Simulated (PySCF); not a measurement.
Gas-phase reaction: Au₂ → 2 Au

Computed with PySCF and rigid-rotor harmonic-oscillator thermochemistry at 1 bar. † marks an energy on the PBE0/def2-TZVP geometry and frequencies; other levels use their own. MP2 and CCSD(T) freeze the core. Open shells (unrestricted): Au (multiplicity 2); the rest are closed-shell singlets. Au: scalar-relativistic def2 core potential, no spin-orbit coupling. MP2 isn't extrapolated to the basis-set limit; its ΔH°(298 K) is 210.0 kJ in def2-SVP and 231.5 kJ in def2-TZVPP. CCSD(T) isn't extrapolated to the basis-set limit; its ΔH°(298 K) is 187.5 kJ in def2-SVP and 201.2 kJ in def2-TZVPP. The harmonic model lacks anharmonicity and excited electronic states, which grow with temperature; levels with a mode under 35 cm⁻¹ are left out.

ΔH° and ΔS° at 298 K: CCSD(T)/def2-TZVPP† 201 kJ, 91 J/K; HF/def2-TZVP† 68 kJ, 91 J/K; M06-2X/def2-TZVP† 145 kJ, 91 J/K; MP2/def2-SVP† 210 kJ, 91 J/K; PBE/def2-SVP 214 kJ, 90 J/K.

Problem. With the heat capacities included, give log10 K (1 bar) at 600, 1200, 1400, 1600, 2000 K from CCSD(T)/def2-TZVPP†, HF/def2-TZVP†, M06-2X/def2-TZVP†, MP2/def2-SVP†, PBE/def2-SVP.

Solution. 
```json
[
 {"T (K)": "600", "CCSD(T)/def2-TZVPP†": "-12.7", "HF/def2-TZVP†": "-1.1", "M06-2X/def2-TZVP†": "-7.9", "MP2/def2-SVP†": "-13.5", "PBE/def2-SVP": "-13.9"},
 {"T (K)": "1200", "CCSD(T)/def2-TZVPP†": "-3.9", "HF/def2-TZVP†": "1.9", "M06-2X/def2-TZVP†": "-1.4", "MP2/def2-SVP†": "-4.3", "PBE/def2-SVP": "-4.5"},
 {"T (K)": "1400", "CCSD(T)/def2-TZVPP†": "-2.6", "HF/def2-TZVP†": "2.4", "M06-2X/def2-TZVP†": "-0.5", "MP2/def2-SVP†": "-2.9", "PBE/def2-SVP": "-3.1"},
 {"T (K)": "1600", "CCSD(T)/def2-TZVPP†": "-1.6", "HF/def2-TZVP†": "2.7", "M06-2X/def2-TZVP†": "0.2", "MP2/def2-SVP†": "-1.9", "PBE/def2-SVP": "-2.1"},
 {"T (K)": "2000", "CCSD(T)/def2-TZVPP†": "-0.3", "HF/def2-TZVP†": "3.2", "M06-2X/def2-TZVP†": "1.2", "MP2/def2-SVP†": "-0.5", "PBE/def2-SVP": "-0.6"}
]
```
